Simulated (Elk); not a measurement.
A self-consistent single point of AlP (R3m, 2 atoms in the cell) with Elk.

Method of the run: PBE, all-electron FP-LAPW, Elk's shipped species files, APW+lo basis with extra local orbitals (Elk).

```xyz
2
Lattice="0.0000 2.7437 2.7437 2.7437 0.0000 2.7437 2.7437 2.7437 0.0000" Properties=species:S:1:pos:R:3 pbc="T T T"
Al     0.0289     0.0289     0.0289
P      1.3718     1.3718     1.3718
```

Reference input (self-consistent single point, DFT, PBE, all-electron FP-LAPW, Elk's shipped species files, APW+lo basis with extra local orbitals): xctype = 20; rgkmax = 7.5; swidth = 0.00183747 Ha; ngridk = 4 4 4; gmaxvr = 16 1/bohr; nxlo = 2; lorbcnd = true; rmtscf = 0.94; lmaxi = 3; maxscl = 100. This run's input differs from it in these lines:

```diff
@@ -48,3 +48,3 @@
 ngridk
-  4 4 4
+  8 8 8
```

Output, abridged:

```
│ Self-consistent loop started │
│ Loop number : 1 │
 total energy                :     -588.202126605
│ Loop number : 2 │
 total energy                :     -588.160367814
RMS change in Kohn-Sham potential (target) :   0.6246988321     (  0.1000000000E-05)
Absolute change in total energy (target)   :   0.4175879180E-01 (  0.1000000000E-03)
│ Loop number : 3 │
 total energy                :     -587.186922910
RMS change in Kohn-Sham potential (target) :   0.4453802195     (  0.1000000000E-05)
Absolute change in total energy (target)   :   0.9838846011     (  0.1000000000E-03)
│ Loop number : 4 │
   [... lines left out ...]
Absolute change in total energy (target)   :   0.1256191964E-02 (  0.1000000000E-03)
│ Loop number : 12 │
 total energy                :     -585.045129907
RMS change in Kohn-Sham potential (target) :   0.9377020152E-06 (  0.1000000000E-05)
Absolute change in total energy (target)   :   0.3072064285E-03 (  0.1000000000E-03)
│ Loop number : 13 │
 total energy                :     -585.045118984
RMS change in Kohn-Sham potential (target) :   0.4466697288E-06 (  0.1000000000E-05)
Absolute change in total energy (target)   :   0.8772464207E-04 (  0.1000000000E-03)
Convergence targets achieved

│ Loop number : 14 │

Energies :
 Fermi                       :     0.190053530522
 total energy                :     -585.045108543

Density of states at Fermi energy :   0.4226529902E-05
 (states/Hartree/unit cell)

Estimated indirect band gap :   0.5473332564E-01
 from k-point      1 to k-point     27
Estimated direct band gap   :   0.1116864055
 at k-point      1

Charges :
 core                        :    14.00000000
 valence                     :    14.00000000
 interstitial                :    3.936668769
 muffin-tins (core leakage)
  species :    1 (Al)
   atom    1                 :    11.02090154     (  0.9655347571E-03)
  species :    2 (P)
   atom    1                 :    13.04242969     (  0.6778510805E-03)
 total in muffin-tins        :    24.06333123
 total calculated charge     :    27.98800199
 total charge                :    28.00000000
 error                       :   0.1199801422E-01

│ Self-consistent loop stopped │
```

The run converged in 14 iterations. The count includes the last loop, which Elk runs after its targets are met. Against the reference run the free energy goes down by 47.3 meV/atom and the gap on the mesh goes from 1.465 to 1.489 eV.

The starting cell has typed, rounded lattice constants, without a prior relaxation at this level. Its lattice was rescaled by up to half a per cent. One atom was moved a little off its site on purpose. Values depend on the basis (sphere radii, cutoffs, local orbitals), which need not be converged.
